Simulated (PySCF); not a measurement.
Gas-phase reaction: 5 C4H8 (isobutene) = 4 C3H5 (allyl) + 2 C4H10 (isobutane)

Method: PySCF energies plus ideal-gas RRHO corrections (1 bar). 'Table' is the NASA 1993 thermochemical table (part measured, part estimated). † marks an energy on the PBE0/def2-TZVP geometry and frequencies; other levels use their own. CCSD(T) freezes the core. Open shells (unrestricted): C3H5 (allyl) (multiplicity 2); the rest are closed-shell singlets. B3LYP is the form with VWN-RPA correlation. CCSD(T) isn't extrapolated to the basis-set limit. The table's entry may be an old estimate for C3H5 (allyl) (not checked at source). Warning, spin contamination: C3H5 (allyl) (CCSD(T)/def2-SVP†).

```csv
level,"ΔH°(298 K), kJ"
table,491.5
B3LYP/def2-TZVP†,?
CCSD(T)/def2-SVP†,?
PBE/def2-SVP,459.5
PBE/def2-TZVP†,?
ωB97X-V/def2-TZVP†,473.0
```

What belongs in the gaps?


- B3LYP/def2-TZVP†, ΔH°(298 K), kJ: 420.3
- CCSD(T)/def2-SVP†, ΔH°(298 K), kJ: 478.2
- PBE/def2-TZVP†, ΔH°(298 K), kJ: 448.4
